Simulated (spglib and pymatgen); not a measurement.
**V(CrC)2 in Cmcm**

```cif
data_C8Cr8V4
_chemical_formula_sum 'V4 Cr8 C8'
_space_group_name_H-M_alt 'Cmcm'
_space_group_IT_number 63
_space_group_name_Hall '-C 2c 2'
_cell_length_a 2.84609
_cell_length_b 9.18039
_cell_length_c 7.10046
_cell_angle_alpha 90.000
_cell_angle_beta 90.000
_cell_angle_gamma 90.000
loop_
_space_group_symop_operation_xyz
  'x, y, z'
  '-x, -y, -z'
  '-x, -y, z+1/2'
  'x, y, -z+1/2'
  'x, -y, -z'
  '-x, y, z'
  '-x, y, -z+1/2'
  'x, -y, z+1/2'
  'x+1/2, y+1/2, z'
  '-x+1/2, -y+1/2, -z'
  '-x+1/2, -y+1/2, z+1/2'
  'x+1/2, y+1/2, -z+1/2'
  'x+1/2, -y+1/2, -z'
  '-x+1/2, y+1/2, z'
  '-x+1/2, y+1/2, -z+1/2'
  'x+1/2, -y+1/2, z+1/2'
loop_
_atom_site_label
_atom_site_type_symbol
_atom_site_symmetry_multiplicity
_atom_site_Wyckoff_symbol
_atom_site_fract_x
_atom_site_fract_y
_atom_site_fract_z
_atom_site_occupancy
V1 V 4 c 0.00000 0.40413 0.25000 1
Cr1 Cr 8 f 0.00000 0.14075 0.07173 1
C1 C 4 c 0.00000 0.25049 0.75000 1
C2 C 4 b 0.00000 0.50000 0.00000 1
```

Q: Describe the stacking of atomic layers parallel to (110) and the surface mesh of an ideal cut.

A: Surface mesh 4.806 Å × 7.100 Å, angle 90.0°, area 34.12 Å². The stacking repeats (up to a lateral shift) every 2.718 Å. Layers (atoms within 0.1 Å grouped), per mesh:

| layer | height (Å) | atoms | gap to next (Å) |
|---|---|---|---|
| 1 | 0.00 | Cr2 | 0.30 |
| 2 | 0.30 | C | 0.42 |
| 3 | 0.72 | V | 0.26 |
| 4 | 0.98 | C2 | 0.26 |
| 5 | 1.24 | V | 0.42 |
| 6 | 1.65 | C | 0.30 |
| 7 | 1.95 | Cr2 | 0.77 |

Structure: Materials Project mp-4253, relaxed with DFT. Worked out with spglib and pymatgen to 0.01 Å.
